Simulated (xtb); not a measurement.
Relaxation of [CH2Cl5Si2]+ (intended: bonds 5 Cl–Si, 2 C–H, 2 C–Si; torsions set: Cl1-Si2-C4-Si5 = 60 deg, Si2-C4-Si5-Cl6 = -60 deg). Method: GFN2-xTB as run in xtb.

```bash
xtb start.xyz --gfn 2 --chrg 1 --uhf 0 --ohess vtight --cycles 600 --iterations 500
```

```xyz
10

Cl    -0.526066     1.268879    -2.640785
Si    -1.368090     0.451411    -1.077053
Cl    -3.242193     0.836891    -0.716018
C     -0.342161    -0.681270     0.002907
Si     1.287478     0.029997     0.883524
Cl     2.482096     0.646100    -0.603422
Cl     2.068911    -1.467767     1.934193
Cl     0.654721     1.558444     2.014088
H     -0.983282    -1.092255     0.787158
H     -0.031458    -1.550136    -0.584564
```

Output:

```
   -------------------------------------------------
          |                Calculation Setup                |
           -------------------------------------------------

          program call               : xtb start.xyz --gfn 2 --chrg 1 --uhf 0 --ohess vtight --cycles 600 --iterations 500
          coordinate file            : start.xyz


           -------------------------------------------------
          |                 G F N 2 - x T B                 |
           -------------------------------------------------

        Reference                      10.1021/acs.jctc.8b01176
      * Hamiltonian:
        H0-scaling (s, p, d)           1.850000    2.230000    2.230000
        zeta-weighting                 0.500000
      * Dispersion:
        s8                             2.700000
        a1                             0.520000
        a2                             5.000000
        s9                             5.000000
      * Repulsion:
        kExp                           1.500000    1.000000
        rExp                           1.000000
      * Coulomb:
        alpha                          2.000000
        third order                    shell-resolved
        anisotropic                    true
        a3                             3.000000
        a5                             4.000000
        cn-shift                       1.200000
        cn-exp                         4.000000
        max-rad                        5.000000


          ...................................................
          :                      SETUP                      :
          :.................................................:
          :  # basis functions                  76          :
          :  # atomic orbitals                  69          :
          :  # shells                           25          :
          :  # electrons                        48          :
          :  max. iterations                   500          :
          :  Hamiltonian                  GFN2-xTB          :
          :  restarted?                      false          :
          :  GBSA solvation                  false          :
          :  PC potential                    false          :
          :  electronic temp.          300.0000000     K    :
          :  accuracy                    1.0000000          :
          :  -> integral cutoff          0.2500000E+02      :
          :  -> integral neglect         0.1000000E-07      :
          :  -> SCF convergence          0.1000000E-05 Eh   :
          :  -> wf. convergence          0.1000000E-03 e    :
          :  Broyden damping             0.4000000          :
          :  net charge                          1          :
          :  unpaired electrons                  0          :
          ...................................................

 iter      E             dE          RMSdq      gap      omega  full diag
   1    -29.0880343 -0.290880E+02  0.870E+00    5.06       0.0  T
   2    -29.1905568 -0.102523E+00  0.677E+00    3.18       1.0  T
   3    -29.2016316 -0.110748E-01  0.341E+00    3.68       1.0  T
   4    -29.2010142  0.617400E-03  0.246E+00    2.25       1.0  T
   5    -29.2330394 -0.320252E-01  0.112E+00    2.88       1.0  T
   6    -29.2294253  0.361406E-02  0.812E-01    3.38       1.0  T
   7    -29.2327402 -0.331487E-02  0.567E-01    3.35       1.0  T
   8    -29.2349615 -0.222136E-02  0.168E-01    3.13       1.0  T
   9    -29.2350123 -0.507730E-04  0.787E-02    3.20       1.0  T
  10    -29.2350019  0.104541E-04  0.722E-02    3.15       1.0  T
  11    -29.2350412 -0.393007E-04  0.203E-02    3.19       1.6  T
  12    -29.2350434 -0.223857E-05  0.978E-03    3.18       3.2  T
  13    -29.2350429  0.528612E-06  0.118E-02    3.18       2.7  T
  14    -29.2350439 -0.103219E-05  0.372E-03    3.18       8.5  T
  15    -29.2350439  0.137069E-07  0.405E-03    3.18       7.8  T
  16    -29.2350440 -0.846697E-07  0.168E-03    3.18      18.8  T
  17    -29.2350440 -0.284766E-08  0.145E-03    3.18      21.8  T
  18    -29.2350440 -0.979459E-08  0.752E-04    3.18      42.1  T
  19    -29.2350440 -0.188127E-08  0.266E-04    3.18     119.1  T

   *** convergence criteria satisfied after 19 iterations ***

         #    Occupation            Energy/Eh            Energy/eV
      -------------------------------------------------------------
         1        2.0000           -1.2492234             -33.9931
       ...           ...                  ...                  ...
        18        2.0000           -0.6176742             -16.8078
        19        2.0000           -0.5864121             -15.9571
        20        2.0000           -0.5855651             -15.9340
        21        2.0000           -0.5766931             -15.6926
        22        2.0000           -0.5761041             -15.6766
        23        2.0000           -0.5735379             -15.6068
        24        2.0000           -0.5716858             -15.5564 (HOMO)
[...]
Writing topology from bond orders to xtbtopo.mol

molecular dipole:
                 x           y           z       tot (Debye)
 q only:       -1.520       0.173      -1.321
   full:       -1.504       0.585      -1.209       5.125
molecular quadrupole (traceless):
                xx          xy          yy          xz          yz          zz
 q only:        3.910      -4.276      -3.919       7.271      -3.922       0.009
  q+dip:        5.769      -6.103      -6.266       8.343      -6.222       0.498
   full:        5.446      -4.304      -6.271       9.869      -4.065       0.824

           -------------------------------------------------
          |                Geometry Summary                 |
Molecule has no symmetry elements
It seems to be the C1 point group
           -------------------------------------------------

      molecular mass/u    :      247.4623027
   center of mass at/Å    :        0.0653872       0.4461009       0.1402145
  moments of inertia/u·Å² :        0.5595976E+03   0.1244922E+04   0.1479843E+04
rotational constants/cm⁻¹ :        0.3012456E-01   0.1354111E-01   0.1139150E-01

 * 8 selected distances

     #   Z          #   Z                                           value/Å
     1  17 Cl       2  14 Si                                      1.9497912
     2  14 Si       3  17 Cl                                      1.9498389
     2  14 Si       4   6 C                                       1.8627603
     5  14 Si       6  17 Cl                                      2.0017978
     5  14 Si       7  17 Cl                                      1.9861663
     5  14 Si       8  17 Cl                                      2.0063629 (max)
     4   6 C        9   1 H                                       1.0916980
     4   6 C       10   1 H                                       1.0916105 (min)

 * 3 distinct bonds (by element types)

   Z      Z             #   av. dist./Å        max./Å        min./Å
   1 H    6 C           2     1.0916542     1.0916980     1.0916105
   6 C   14 Si          1     1.8627603     1.8627603     1.8627603
  14 Si  17 Cl          5     1.9787914     2.0063629     1.9497912

           -------------------------------------------------
          |               Frequency Printout                |
           -------------------------------------------------
 projected vibrational frequencies (cm⁻¹)
eigval :       -0.00    -0.00    -0.00    -0.00     0.00     0.00
eigval :        9.50    28.01    55.10    88.60    93.09   135.98
eigval :      139.04   169.50   187.61   195.14   277.83   411.12
eigval :      484.57   530.68   570.76   580.95   650.22   712.48
eigval :      836.38   995.41  1097.13  1375.02  2978.82  2979.57
 reduced masses (amu)
   1: 32.41   2: 33.81   3: 32.58   4: 33.15   5: 33.21   6: 34.52   7: 35.06   8: 32.68
   9: 34.17  10: 34.35  11: 35.16  12: 31.73  13: 32.96  14: 31.07  15: 28.01  16: 15.79
  17: 29.39  18: 31.09  19: 27.78  20: 29.33  21: 21.41  22: 28.20  23: 20.30  24: 16.61
  25: 17.14  26:  1.62  27:  3.21  28:  2.08  29:  1.91  30:  1.65
 IR intensities (km·mol⁻¹)
   1:  2.33   2:  2.82   3:  3.10   4:  1.93   5:  3.28   6:  0.80   7:  0.01   8:  1.29
   9:  1.71  10:  2.56  11:  0.08  12:  0.70  13: 21.83  14:  7.18  15: 24.18  16: 25.10
  17:  7.51  18:  7.04  19: 29.63  20: 20.82  21:107.47  22: 71.46  23:  6.06  24:208.93
  25:213.60  26:  9.38  27:205.20  28: 23.53  29:  7.15  30: 26.48
 Raman intensities (Ä⁴*amu⁻¹)
   1:  0.00   2:  0.00   3:  0.00   4:  0.00   5:  0.00   6:  0.00   7:  0.00   8:  0.00
   9:  0.00  10:  0.00  11:  0.00  12:  0.00  13:  0.00  14:  0.00  15:  0.00  16:  0.00
  17:  0.00  18:  0.00  19:  0.00  20:  0.00  21:  0.00  22:  0.00  23:  0.00  24:  0.00
  25:  0.00  26:  0.00  27:  0.00  28:  0.00  29:  0.00  30:  0.00
 output can be read by thermo (or use thermo option).
 writing <g98.out> molden fake output.
 recommended (thermochemical) frequency scaling factor: 1.0
           -------------------------------------------------
          |             Thermodynamic Functions             |
           -------------------------------------------------

c1  symmetry found (for desy threshold:  0.10E+00) used in thermo

          ...................................................
          :                      SETUP                      :
          :.................................................:
          :  # frequencies                          24      :
          :  # imaginary freq.                       0      :
          :  linear?                             false      :
          :  only rotor calc.                    false      :
          :  symmetry                               c1      :
          :  rotational number                       1      :
          :  scaling factor                  1.0000000      :
          :  rotor cutoff                   50.0000000 cm⁻¹ :
          :  imag. cutoff                  -20.0000000 cm⁻¹ :
          :.................................................:

    mode    ω/cm⁻¹     T·S(HO)/kcal·mol⁻¹    T·S(FR)/kcal·mol⁻¹   T·S(vib)
   ------------------------------------------------------------------------
       1      9.50    -2.41914 (  0.13%)    -1.54818 ( 99.87%)    -1.54931
       2     28.01    -1.77868 (  8.96%)    -1.22807 ( 91.04%)    -1.27742
       3     55.10    -1.37908 ( 59.59%)    -1.02770 ( 40.41%)    -1.23709
       4     88.60    -1.10041 ( 90.79%)    -0.88703 (  9.21%)    -1.08076
       5     93.09    -1.07155 ( 92.32%)    -0.87237 (  7.68%)    -1.05625
       6    135.98    -0.85259 ( 98.21%)    -0.76012 (  1.79%)    -0.85093
       7    139.04    -0.83989 ( 98.36%)    -0.75353 (  1.64%)    -0.83847
       8    169.50    -0.72778 ( 99.25%)    -0.69486 (  0.75%)    -0.72753
       9    187.61    -0.67124 ( 99.50%)    -0.66480 (  0.50%)    -0.67121
      10    195.14    -0.64951 ( 99.57%)    -0.65314 (  0.43%)    -0.64953
      11    277.83    -0.46123 ( 99.90%)    -0.54848 (  0.10%)    -0.46132
   ------------------------------------------------------------------------

   temp. (K)  partition function   enthalpy   heat capacity  entropy
                                   cal/mol     cal/K/mol   cal/K/mol   J/K/mol
 298.15  VIB  0.301E+06             5734.002     27.673     39.096
         ROT  0.245E+07              888.752      2.981     32.219
         INT  0.737E+12             6622.754     30.654     71.315
         TR   0.377E+28             1481.254      4.968     42.400
         TOT                        8104.0078    35.6225   113.7143   475.7805

       T/K    H(0)-H(T)+PV         H(T)/Eh          T*S/Eh         G(T)/Eh
   ------------------------------------------------------------------------
    298.15    0.129146E-01    0.484141E-01    0.540293E-01   -0.561520E-02
   ------------------------------------------------------------------------

         :::::::::::::::::::::::::::::::::::::::::::::::::::::
         ::                  THERMODYNAMIC                  ::
         :::::::::::::::::::::::::::::::::::::::::::::::::::::
         :: total free energy         -29.140843406580 Eh   ::
         ::.................................................::
         :: total energy              -29.135228203948 Eh   ::
         :: zero point energy           0.035499558654 Eh   ::
         :: G(RRHO) w/o ZPVE           -0.041114761286 Eh   ::
         :: G(RRHO) contrib.           -0.005615202632 Eh   ::
         :::::::::::::::::::::::::::::::::::::::::::::::::::::

optimized geometry written to: xtbopt.xyz


           -------------------------------------------------
          | TOTAL ENERGY              -29.135228203948 Eh   |
          | TOTAL ENTHALPY            -29.086814086804 Eh   |
          | TOTAL FREE ENERGY         -29.140843406580 Eh   |
          | GRADIENT NORM               0.000073961540 Eh/α |
          | HOMO-LUMO GAP               3.320403240974 eV   |
           -------------------------------------------------
```

Outcome: the intended bonds are there; very flat minimum (lowest mode 10 cm⁻¹; its symmetry is not resolved). Another start of this set ends 0.48 kcal/mol lower at this level (Cl[Si]1(Cl)C[Si](Cl)(Cl)[Cl+]1; C2v). Bonds are judged by distance (1.2 times the sum of covalent radii, 1.32 for bridging hydrogen, 1.5 where pieces are held stiffly; atoms across a flat four-ring of two O, N, S or halogen bridges, and doubly bridged s-block atoms, are not joined).
